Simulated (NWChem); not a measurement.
C$_{2}$H$_{6}$AlN; SMILES of its parts CC#N.[AlH3]

```xyz
10

Al     1.8781     0.1013     0.6899
H      2.3169    -1.4392     0.6117
H      2.5366     1.1145    -0.3648
H      1.4802     0.6854     2.1296
C     -2.3606    -0.2425    -1.1576
C     -1.0383    -0.1354    -0.5827
N      0.0147    -0.0501    -0.1245
H     -2.6057    -1.3000    -1.3323
H     -2.3954     0.2990    -2.1138
H     -3.1010     0.1909    -0.4701
```
Atoms are numbered in this order, from 1.

All runs: NWChem. Pople sets run with spherical d functions. All runs use the structure optimised with PBE0/def2-SVP. Vertical excitations in the gas phase; the lowest state need not have the same character in each row.

```csv
level,"lowest excitation, singlet (eV)","lowest state with f > 0.02, singlet (eV)",oscillator strength of that bright state,lowest triplet (eV),orbital gap (eV)
"PBE/6-31G*, full TDDFT",4.22,4.68,0.192,4.05,4.22
"B3LYP/6-31G*, full TDDFT",5.13,5.52,0.193,4.85,6.03
"BHandHLYP/6-31G*, full TDDFT",?,?,?,?,?
"LDA (Slater exchange, VWN5)/6-31G*, full TDDFT",4.10,4.60,0.207,3.96,4.10
```

**Question.** Some entries are withheld; supply them.

**Answer.** 
- BHandHLYP/6-31G*, full TDDFT, lowest excitation, singlet (eV): 6.49
- BHandHLYP/6-31G*, full TDDFT, lowest state with f > 0.02, singlet (eV): 6.92
- BHandHLYP/6-31G*, full TDDFT, oscillator strength of that bright state: 0.224
- BHandHLYP/6-31G*, full TDDFT, lowest triplet (eV): 5.27
- BHandHLYP/6-31G*, full TDDFT, orbital gap (eV): 8.83
